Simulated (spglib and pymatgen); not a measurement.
Space group P6₃ (No. 173); a = b = 9.549 Å, c = 6.123 Å, α = β = 90.00°, γ = 120.00°

```csv
atom,site,symmetry,x,y,z
Dy,6c,1,0.1508,0.3750,0.2264
Mn,2a,3..,0.0000,0.0000,0.0658
Al,2b,3..,0.6667,0.3333,0.1556
S,6c,1,0.2209,0.1257,0.3216
S,6c,1,0.5182,0.0896,0.0008
S,2b,3..,0.3333,0.6667,0.0182
```

Task: Compute the powder pattern for Cu Kα radiation (λ = 1.54184 Å).

Result: Simulated powder pattern, Cu Kα, λ = 1.54184 Å (kinematic, ideal powder, no thermal factors, no anomalous dispersion; the 30 strongest lines at most, above 1 %, up to 2θ = 90°):

```
2θ (°)  I/Imax (%)                    hkl
------  ----------  ---------------------
10.70           11             (1 0 -1 0)
18.03           46             (1 0 -1 1)
21.49           11             (2 0 -2 0)
23.63           21             (1 1 -2 1)
26.00          100             (2 0 -2 1)
28.56           31  (1 2 -3 0)+(2 1 -3 0)
29.17           17                 (0002)
32.15          9.6  (1 2 -3 1)+(2 1 -3 1)
34.81           15             (1 1 -2 2)
35.72           33             (3 0 -3 1)
36.52           34             (2 0 -2 2)
37.68           32             (2 2 -4 0)
39.28           12  (1 3 -4 0)+(3 1 -4 0)
41.28           35  (1 2 -3 2)+(2 1 -3 2)
42.07           28  (3 1 -4 1)+(1 3 -4 1)
44.21          6.5             (3 0 -3 2)
46.35           12             (4 0 -4 1)
48.35           12             (2 2 -4 2)
49.67          9.3  (3 1 -4 2)+(1 3 -4 2)
49.82           26             (2 0 -2 3)
50.35           15  (3 2 -5 1)+(2 3 -5 1)
50.58          6.5  (4 1 -5 0)+(1 4 -5 0)
52.89           22  (1 4 -5 1)+(4 1 -5 1)
60.74          7.9  (3 1 -4 3)+(1 3 -4 3)
67.39          8.0  (3 2 -5 3)+(2 3 -5 3)
69.09          7.9  (3 4 -7 0)+(4 3 -7 0)
69.53          8.5  (1 4 -5 3)+(4 1 -5 3)
70.46           11  (5 1 -6 2)+(1 5 -6 2)
76.70           11  (3 4 -7 2)+(4 3 -7 2)
77.23           12  (1 6 -7 1)+(6 1 -7 1)
```

Coordinates from mp-1191235 of the Materials Project (computed, not measured). Analysis: spglib and pymatgen, 0.01 Å.
